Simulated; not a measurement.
# zigzag graphene nanoribbon (N = 6, F edges): bands by functional and under strain, part 2 of 3

Wanted: the relaxed geometry and the bands of the zigzag graphene nanoribbon (N = 6, F edges).

DFT PBE, plane waves, PAW; relaxation of a wire's period (the session's first sound run).

So far. Step 2 (Relaxation of atoms and period): The cell's length comes to 2.472 Å with an absolute moment of 0.83 μB a cell.

### Step 3. Bands of the perfect wire

This step: DFT PBE, plane waves, PAW; bands of a perfect wire.

At the relaxed period the bands are computed along the axis; those that cross an energy going forward count the channels that a perfect wire would open there.

Input file input.yaml:

```yaml
crystal:
  lattice:
    - [21.02, 0.0, 0.0]
    - [0.0, 7.0, 0.0]
    - [0.0, 0.0, 2.4724671412]
  atoms:
    - { symbol: F, position: [0.166557262, 0.5, 0.0], spin: 0.06 }
    - { symbol: C, position: [0.230265157, 0.5, 0.0], spin: 0.18 }
    - { symbol: C, position: [0.364254213, 0.5, 0.0] }
    - { symbol: C, position: [0.432319061, 0.5, 0.0] }
    - { symbol: C, position: [0.567680983, 0.5, 0.0] }
    - { symbol: C, position: [0.635745807, 0.5, 0.0] }
    - { symbol: C, position: [0.769734804, 0.5, 0.0], spin: -0.18 }
    - { symbol: F, position: [0.833442686, 0.5, 0.0], spin: -0.06 }
    - { symbol: C, position: [0.26220516, 0.5, 0.5] }
    - { symbol: C, position: [0.330744728, 0.5, 0.5], spin: 0.06 }
    - { symbol: C, position: [0.466001646, 0.5, 0.5] }
    - { symbol: C, position: [0.533998405, 0.5, 0.5] }
    - { symbol: C, position: [0.66925527, 0.5, 0.5], spin: -0.06 }
    - { symbol: C, position: [0.737794816, 0.5, 0.5] }
magnetization:
  spin_polarized: true
kpoints:
  mp_grid: { grid: [1, 1, 33] }
  band_path: { path: ["Γ", Z], npoints: 50 }
scf:
  occupations: { method: fermi_dirac, width: 0.05 }
hamiltonian:
  xc: pbe
output:
  dos: { e_range: [-5, 4] }
  write_potential: true
  write_density: true
  volumetric_format: npy
  elf: true
```

Run with:

```sh
$ dft run input.yaml --threads 4 --pin off --max-ram 16384MiB --backend cpu --events-out ev --progress --plain --runs-dir out
```

Numbers of over 12 decimals in the logs are rounded to 6 here.

Output:

```text
[...]
Crystal: 14 atoms, lattice volume = 363.799 Å³
Basis set: ecut = 420 eV, 7069 PW (Γ)
Bands: 46, of which v1, the nominal top of the filled ones, is band 31 counted from 1 (30 counted from 0)
Symmetry: 4 space group operations
[...]
k-points: 17 of 33
[...]
Starting moments: Σ|m| = 0.6 μB on 6 of 14 sites
[...]
SCF iter   1: F=—  HF=-4632.322364 eV  |F-HF|=—  |Δ(HF+E_count)|=         —  Δρ=3.80e-2 (↑3.80e-2 ↓3.80e-2)  dr2=1.93e1  dr2_m=2.48e-2  M=0.000 μB ∫|m|=0.171 μB  β_m=0.30  ethr=3.10e-3  ⟨swp⟩=6.6  Hψ=7038  notcnv=0  defer=82
[...]
SCF iter   2: F=—  HF=-4628.081008 eV  |F-HF|=—  |Δ(HF+E_count)|=    4.24e0  Δρ=2.48e-2 (↑2.48e-2 ↓2.48e-2)  dr2=7.46e0  dr2_m=9.56e-3  M=-0.000 μB ∫|m|=0.302 μB  β_m=0.30  ethr=3.10e-3  ⟨swp⟩=3.0  Hψ=3112  notcnv=0  defer=308
[...]
spin=Collinear: LDOS preconditioning applied to the charge; magnetization (m = ρ↑ − ρ↓) channel mixes plain (no charge-response kernel on spin).
SCF iter   3: F=—  HF=-4626.216823 eV  |F-HF|=—  |Δ(HF+E_count)|=    1.86e0  Δρ=1.37e-2 (↑1.37e-2 ↓1.37e-2)  dr2=4.09e0  dr2_m=7.21e-3  M=-0.000 μB ∫|m|=0.179 μB  β_m=0.30  ethr=3.10e-3  ⟨swp⟩=2.3  Hψ=3052  notcnv=0  defer=300
[...]
SCF iter  19: F=-4625.429627 eV  HF=-4625.429627 eV  |F-HF|=1.72e-10  |Δ(HF+E_count)|=  7.69e-10  Δρ=1.68e-7 (↑1.64e-7 ↓1.68e-7)  dr2=3.01e-10  dr2_m=3.65e-11  M=-0.000 μB ∫|m|=0.830 μB  ethr=1.00e-12  ⟨swp⟩=3.9  Hψ=4248  notcnv=0
SCF 1 converged in 19 iterations: F = -4625.429627 eV  dr2 = 3.01e-10
[...]
WARN: The output density's exchange-correlation potential varies sharply where the density is thin. Do not read a vacuum level from v_tot or v_xc, or from such a field of the output density. On a cell that repeats whose density bears no net charge and no dipole along the vacuum's axis use v_es (v_loc + v_h of the components); under efield.dipole_correction with no amplitude use v_es + v_field, which holds any externa [...]
NSCF: frozen V_eff on 51 k-points
SCF converged after 19 iterations
Magnetization: -0.0000 μB (31.0000 up, 31.0000 down)
Absolute magnetization: 0.8304 μB (∫|ρ↑−ρ↓|, with the PAW one-centre terms)
[...]
Per-site moments (μB) at R_I (Å): [(0.025867, 0.552395), (0.079966, 0.552395), (-0.011583, 0.586912), (0.011770, 0.587657), (-0.011770, 0.587657), (0.011583, 0.586912), (-0.079966, 0.552395), (-0.025867, 0.552395), (-0.020856, 0.580296), (0.027994, 0.586912), (-0.00870004, 0.587657), (0.00870005, 0.587657), (-0.027994, 0.586912), (0.020856, 0.580296)]
Free energy (F): -4625.429627 eV
[...]
Internal energy: -4625.427692 eV  (E = F + TS)
E sigma→0 (E₀):  -4625.428660 eV
Entropy (-TS):   -0.001934 eV (-0.138 meV/atom)
Fermi energy:    -0.619369 eV
[...]
--- Band table (eV; the first three rows and the last of 34) ---
  k-point 0 ↑: bands = [... 27 lower, -4.2908, -4.2818, -4.0058, -3.4198, 1.7129, 2.2219, 2.5477, 2.9860, ... 11 higher]
  k-point 1 ↑: bands = [... 27 lower, -4.2824, -4.2663, -4.0628, -3.4018, 1.7067, 2.2437, 2.5697, 3.0084, ... 11 higher]
  k-point 2 ↑: bands = [... 27 lower, -4.3120, -4.2252, -4.2198, -3.3474, 1.6862, 2.3092, 2.6354, 3.0752, ... 11 higher]
  k-point 16 ↓: bands = [... 27 lower, -3.2857, -3.1360, -3.1287, -0.9001, -0.2916, 0.9885, 1.0642, 1.4411, ... 11 higher]
```

Run time: 53 s. Hardware: 4 threads of Intel Xeon Platinum 8259CL at 2.50GHz (Skylake/Cascade Lake), shared host; peak memory 1.3 GiB.

The column dr2 measures how far the density is from self-consistency, as an energy; F and HF (Harris–Foulkes) agree once it is small.

This step gave:

```
energy at zero smearing : -4625.4287 eV
band gap                : 0.424 eV
```

Electronic bands along the path, in eV, zero at the Fermi level:

| point | up 31 | up 32 | up 33 | up 34 | down 31 | down 32 | down 33 | down 34 |
| --- | --- | --- | --- | --- | --- | --- | --- | --- |
| Γ | -2.80 | 2.33 | 2.84 | 3.17 | -2.80 | 2.33 | 2.84 | 3.17 |
| halfway | -1.57 | 1.50 | 2.82 | 4.22 | -1.57 | 1.50 | 2.82 | 4.22 |
| Z | -0.28 | 0.33 | 1.57 | 1.84 | -0.28 | 0.33 | 1.57 | 1.84 |

Spin density in the ca plane at fractional y = 0.500, with atoms of F and C within 0.2 Å of it.

Ten even steps from '0' (-8.96 × 1e-2 e/Å³) to '9' (8.61 × 1e-2 e/Å³), each cell a mean:
```
5555555555555
5555555555555
5555555555555
3445555555544
4455555555554
0144555555441
5555556655555
5555443344555
5555544445555
5555555555555
4445555555544
5555555555555
5555544445555
5555555555555
4455555555554
4445556655544
5555555555555
5554443344455
9855544445558
6555555555555
5555555555555
5555555555555
5555555555555
5555555555555
```
Columns run along c (2.5 Å), rows up along a (21.0 Å). Atoms in or near the plane, at fractional coordinates: F at (0.00, 0.17), C at (0.00, 0.23), C at (0.00, 0.36), C at (0.00, 0.43), C at (0.00, 0.57), C at (0.00, 0.64), C at (0.00, 0.77), F at (0.00, 0.83), C at (0.50, 0.26), C at (0.50, 0.33), C at (0.50, 0.47), C at (0.50, 0.53), C at (0.50, 0.67), C at (0.50, 0.74).

Electrostatic potential energy in the ca plane at fractional y = 0.500, with atoms of F and C within 0.2 Å of it. With pseudopotentials it is smooth inside the atoms' cores, unlike the true potential.

Ten even steps from '0' (-70 eV) to '9' (5 eV), each cell a mean:
```
9999999999999
9999999999999
9999999999999
4457999999754
3357999999753
0036655556630
8887531135788
8887531135788
0036655556630
3467899998764
0136654456631
8888632236888
7887520025788
0036766667630
3457899998754
1246542245642
8888643346888
6677410014776
0036777777630
3357999999753
5678999999876
9999999999999
9999999999999
9999999999999
```
Columns run along c (2.5 Å; values clipped at the 3rd and 97th percentile), rows up along a (21.0 Å). Atoms in or near the plane, at fractional coordinates: F at (0.00, 0.17), C at (0.00, 0.23), C at (0.00, 0.36), C at (0.00, 0.43), C at (0.00, 0.57), C at (0.00, 0.64), C at (0.00, 0.77), F at (0.00, 0.83), C at (0.50, 0.26), C at (0.50, 0.33), C at (0.50, 0.47), C at (0.50, 0.53), C at (0.50, 0.67), C at (0.50, 0.74).

ELF of down spins in the ca plane at fractional y = 0.500, with atoms of F and C within 0.2 Å of it. It is the smooth field of the valence electrons, not physical close to the nuclei.

Ten even steps from '0' (0.00) to '9' (0.87), each cell a mean:
```
0000000000000
0000000000000
3222100001222
7899730037998
7776410014677
1379974479973
2356765567653
3357765567753
2479974479974
8886421124688
2489974479984
2346776677643
3467754457764
2478864468874
8876421124678
3489974479984
1236777777632
3578853358875
2478764467874
7787520025787
8888620026888
1111000000111
0000000000000
0000000000000
```
Columns run along c (2.5 Å), rows up along a (21.0 Å). Atoms in or near the plane, at fractional coordinates: F at (0.00, 0.17), C at (0.00, 0.23), C at (0.00, 0.36), C at (0.00, 0.43), C at (0.00, 0.57), C at (0.00, 0.64), C at (0.00, 0.77), F at (0.00, 0.83), C at (0.50, 0.26), C at (0.50, 0.33), C at (0.50, 0.47), C at (0.50, 0.53), C at (0.50, 0.67), C at (0.50, 0.74).

The gap is 0.424 eV, with an absolute moment of 0.83 μB a cell.

### Step 4. Another level of theory, k-mesh 1×1×25

This step: DFT LDA, plane waves, PAW; bands of a perfect wire at the PBE geometry.

The atoms stay at the PBE geometry and the functional changes. At fixed atoms LDA and the gradient-corrected functionals usually give like bands; this run checks that. Against the first PBE run of this kind, the mesh along the wire has 25 points against 33.

Changes to input.yaml since step 3:

```diff
@@ -23,3 +23,3 @@
 kpoints:
-  mp_grid: { grid: [1, 1, 33] }
+  mp_grid: { grid: [1, 1, 25] }
   band_path: { path: ["Γ", Z], npoints: 50 }
@@ -28,8 +28,2 @@
 hamiltonian:
-  xc: pbe
-output:
-  dos: { e_range: [-5, 4] }
-  write_potential: true
-  write_density: true
-  volumetric_format: npy
-  elf: true
+  xc: lda
```

Output:

```text
[...]
Crystal: 14 atoms, lattice volume = 363.799 Å³
Basis set: ecut = 420 eV, 7069 PW (Γ)
Bands: 46, of which v1, the nominal top of the filled ones, is band 31 counted from 1 (30 counted from 0)
Symmetry: 4 space group operations
[...]
k-points: 13 of 25
[...]
Starting moments: Σ|m| = 0.6 μB on 6 of 14 sites
[...]
SCF iter   1: F=—  HF=-4507.506398 eV  |F-HF|=—  |Δ(HF+E_count)|=         —  Δρ=3.82e-2 (↑3.82e-2 ↓3.82e-2)  dr2=1.96e1  dr2_m=2.75e-2  M=-0.000 μB ∫|m|=0.129 μB  β_m=0.30  ethr=3.10e-3  ⟨swp⟩=6.4  Hψ=5461  notcnv=0  defer=82
[...]
SCF iter  20: F=-4500.167816 eV  HF=-4500.167816 eV  |F-HF|=5.46e-12  |Δ(HF+E_count)|=  9.82e-11  Δρ=4.88e-8 (↑4.70e-8 ↓4.88e-8)  dr2=2.33e-11  dr2_m=3.32e-12  M=-0.000 μB ∫|m|=0.617 μB  ethr=1.00e-12  ⟨swp⟩=1.0  Hψ=2838  notcnv=0
SCF 1 converged in 20 iterations: F = -4500.167816 eV  dr2 = 2.33e-11
[...]
SCF converged after 20 iterations
Magnetization: -0.0000 μB (31.0000 up, 31.0000 down)
Absolute magnetization: 0.6174 μB (∫|ρ↑−ρ↓|, with the PAW one-centre terms)
[...]
Per-site moments (μB) at R_I (Å): [(0.022864, 0.552395), (0.066298, 0.552395), (-0.00602798, 0.586912), (0.0068641, 0.587657), (-0.00686409, 0.587657), (0.00602798, 0.586912), (-0.066298, 0.552395), (-0.022864, 0.552395), (-0.011773, 0.580296), (0.019896, 0.586912), (-0.00441736, 0.587657), (0.00441737, 0.587657), (-0.019896, 0.586912), (0.011773, 0.580296)]
Free energy (F): -4500.167816 eV
[...]
Internal energy: -4500.159310 eV  (E = F + TS)
E sigma→0 (E₀):  -4500.163563 eV
Entropy (-TS):   -0.008506 eV (-0.608 meV/atom)
Fermi energy:    -0.914378 eV
[...]
--- Band table (eV; the first three rows and the last of 26) ---
  k-point 0 ↑: bands = [... 27 lower, -4.5607, -4.5569, -4.2707, -3.6959, 1.3815, 2.1034, 2.4259, 2.8846, ... 11 higher]
  k-point 1 ↑: bands = [... 27 lower, -4.5523, -4.5337, -4.3668, -3.6645, 1.3715, 2.1412, 2.4642, 2.9243, ... 11 higher]
  k-point 2 ↑: bands = [... 27 lower, -4.6407, -4.6153, -4.4529, -3.5699, 1.3377, 2.2546, 2.5781, 2.9633, ... 11 higher]
  k-point 12 ↓: bands = [... 27 lower, -3.5649, -3.3823, -3.3547, -1.0890, -0.7260, 0.6867, 0.7122, 1.1274, ... 11 higher]
```

Run time: 44 s. Hardware: 4 threads; peak memory 1.3 GiB.

Numbers from this step:

- energy at zero smearing: -4500.1636 eV
- absolute moment: 0.6174 μB
- band gap: 0.263 eV

The electronic bands at the labelled points (eV, zero at the Fermi level):

| point | up 31 | up 32 | up 33 | up 34 | down 31 | down 32 | down 33 | down 34 |
| --- | --- | --- | --- | --- | --- | --- | --- | --- |
| Γ | -2.78 | 2.30 | 3.02 | 3.34 | -2.78 | 2.30 | 3.02 | 3.34 |
| halfway | -1.56 | 1.50 | 2.81 | 4.19 | -1.56 | 1.50 | 2.81 | 4.19 |
| Z | -0.18 | 0.19 | 1.55 | 1.82 | -0.18 | 0.19 | 1.55 | 1.82 |

The gap is 0.263 eV, against 0.424 eV under PBE at the relaxed period, with an absolute moment of 0.62 μB a cell.

### Step 5. Levels at the same atoms, k-mesh 1×1×25

This step: DFT PBEsol, plane waves, PAW; bands of a perfect wire at the PBE geometry.

The atoms stay at the PBE geometry and the functional changes. At fixed atoms LDA and the gradient-corrected functionals usually give like bands; this run checks that. Against the first PBE run of this kind, the mesh along the wire has 25 points against 33.

Changes to input.yaml since step 4:

```diff
@@ -28,2 +28,2 @@
 hamiltonian:
-  xc: lda
+  xc: pbesol
```

Output:

```text
[...]
Crystal: 14 atoms, lattice volume = 363.799 Å³
Basis set: ecut = 420 eV, 7069 PW (Γ)
Bands: 46, of which v1, the nominal top of the filled ones, is band 31 counted from 1 (30 counted from 0)
Symmetry: 4 space group operations
[...]
k-points: 13 of 25
[...]
Starting moments: Σ|m| = 0.6 μB on 6 of 14 sites
[...]
k-point 0 ↑: bands = [... 27 lower, -4.3323, -4.3071, -4.0155, -3.4680, 1.6450, 2.3199, 2.6333, 3.0567, ... 11 higher]
  k-point 1 ↑: bands = [... 27 lower, -4.3053, -4.3014, -4.1141, -3.4364, 1.6345, 2.3579, 2.6718, 3.0963, ... 11 higher]
  k-point 2 ↑: bands = [... 27 lower, -4.3915, -4.3672, -4.2245, -3.3416, 1.5993, 2.4716, 2.7860, 3.2125, ... 11 higher]
  k-point 12 ↓: bands = [... 27 lower, -3.3389, -3.1565, -3.1275, -0.9138, -0.3867, 0.9388, 0.9671, 1.3759, ... 11 higher]
[key lines of the parts left out:]
SCF converged after 19 iterations
Magnetization: -0.0000 μB (31.0000 up, 31.0000 down)
Free energy (F): -4558.587531 eV
Fermi energy:    -0.666290 eV
```

Run time: 41 s. Hardware: 4 threads; peak memory 1.3 GiB.

The gap is 0.37 eV, against 0.424 eV under PBE at the relaxed period, with an absolute moment of 0.76 μB a cell.

### Step 6. Another level of theory, cutoff 500 eV, k-mesh 1×1×25

This step: DFT r2SCAN, plane waves, PAW; bands of a perfect wire at the PBE geometry.

The atoms stay at the PBE geometry and the functional changes. r2SCAN also reads the kinetic-energy density; it often gives larger moments and wider gaps than PBE, at a higher cost. Against the first PBE run of this kind, the cutoff is 500 eV against 420 and the mesh along the wire has 25 points against 33.

Changes to input.yaml since step 5:

```diff
@@ -28,2 +28,2 @@
 hamiltonian:
-  xc: pbesol
+  xc: r2scan
```

Output:

```text
[...]
Crystal: 14 atoms, lattice volume = 363.799 Å³
Basis set: ecut = 500 eV, 9309 PW (Γ), exchange–correlation on 640×216×80 points (64 copies of the dense FFT grid, shifted against one another)
Bands: 46, of which v1, the nominal top of the filled ones, is band 31 counted from 1 (30 counted from 0)
Symmetry: 4 space group operations
[...]
k-points: 13 of 25
[...]
k-point 0 ↑: bands = [... 27 lower, -4.6758, -4.6003, -4.3327, -3.6727, 1.8395, 2.6190, 2.9790, 3.4566, ... 11 higher]
  k-point 1 ↑: bands = [... 27 lower, -4.6376, -4.5715, -4.4413, -3.6392, 1.8275, 2.6575, 3.0179, 3.4967, ... 11 higher]
  k-point 2 ↑: bands = [... 27 lower, -4.7436, -4.7047, -4.4849, -3.5384, 1.7877, 2.7730, 3.1337, 3.5565, ... 11 higher]
  k-point 12 ↓: bands = [... 27 lower, -3.5197, -3.3307, -3.2978, -1.2477, 0.0363, 1.0693, 1.1038, 1.5152, ... 11 higher]
[key lines of the parts left out:]
SCF converged after 22 iterations
Magnetization: -0.0000 μB (31.0000 up, 31.0000 down)
Free energy (F): -4636.672431 eV
Fermi energy:    -0.672572 eV
```

It took 1.8 min on 4 threads; peak memory 2.1 GiB.

The gap is 0.912 eV, against 0.424 eV under PBE at the relaxed period, with an absolute moment of 1.48 μB a cell.

### Step 7. Another level of theory, k-mesh 1×1×25 (run 2)

This step: DFT PBE, plane waves, PAW; bands of a perfect wire at the PBE geometry.

The same atoms without spin show what the magnetic order does to the bands. Against the first PBE run of this kind, the mesh along the wire has 25 points against 33.

Input file input.yaml:

```yaml
crystal:
  lattice:
    - [21.02, 0.0, 0.0]
    - [0.0, 7.0, 0.0]
    - [0.0, 0.0, 2.4724671412]
  atoms:
    - { symbol: F, position: [0.166557262, 0.5, 0.0] }
    - { symbol: C, position: [0.230265157, 0.5, 0.0] }
    - { symbol: C, position: [0.364254213, 0.5, 0.0] }
    - { symbol: C, position: [0.432319061, 0.5, 0.0] }
    - { symbol: C, position: [0.567680983, 0.5, 0.0] }
    - { symbol: C, position: [0.635745807, 0.5, 0.0] }
    - { symbol: C, position: [0.769734804, 0.5, 0.0] }
    - { symbol: F, position: [0.833442686, 0.5, 0.0] }
    - { symbol: C, position: [0.26220516, 0.5, 0.5] }
    - { symbol: C, position: [0.330744728, 0.5, 0.5] }
    - { symbol: C, position: [0.466001646, 0.5, 0.5] }
    - { symbol: C, position: [0.533998405, 0.5, 0.5] }
    - { symbol: C, position: [0.66925527, 0.5, 0.5] }
    - { symbol: C, position: [0.737794816, 0.5, 0.5] }
kpoints:
  mp_grid: { grid: [1, 1, 25] }
  band_path: { path: ["Γ", Z], npoints: 50 }
scf:
  occupations: { method: fermi_dirac, width: 0.05 }
hamiltonian:
  xc: pbe
```

Output:

```text
Warning: the atoms were moved onto the symmetric positions of the space group found under crystal.symmetry.tolerance 1.0e-5 (fractional; no operation is sought that the atoms, as they stand in a round, miss by more than twice it, and no atom is moved by as much as it), and the run uses the moved positions. Before a round's move an operation carried an atom to 1.09e-6 Å from where it should land, the largest such dist [...]
[...]
--- Band table (eV; the first three rows and the last of 13) ---
  k-point 0: bands = [... 27 lower, -4.2987, -4.2813, -4.0012, -3.4175, 1.7225, 2.2307, 2.5496, 2.9841, ... 10 higher]
  k-point 1: bands = [... 27 lower, -4.2865, -4.2542, -4.1007, -3.3859, 1.7113, 2.2687, 2.5879, 3.0231, ... 10 higher]
  k-point 2: bands = [... 27 lower, -4.3738, -4.3560, -4.1730, -3.2908, 1.6738, 2.3827, 2.7019, 3.1385, ... 10 higher]
  k-point 12: bands = [... 27 lower, -3.2772, -3.0924, -3.0587, -0.6189, -0.6168, 1.0251, 1.0266, 1.4376, ... 10 higher]
[key lines of the parts left out:]
SCF converged after 11 iterations
Free energy (F): -4625.398560 eV
Fermi energy:    -0.621620 eV
```

Wall time 11 s (4 threads); peak memory 0.91 GiB.

[end of part 2 of 3]

[Logs are printed without paths, hosts, clocks, repeated set-up lines and the standing remarks that a program may print on its own settings, such as how far it seeks lower states.]

[Hosts, paths, dates, database ids (printed as entryN), source tags and the programs' standing remarks are cut or masked in the printed files.]
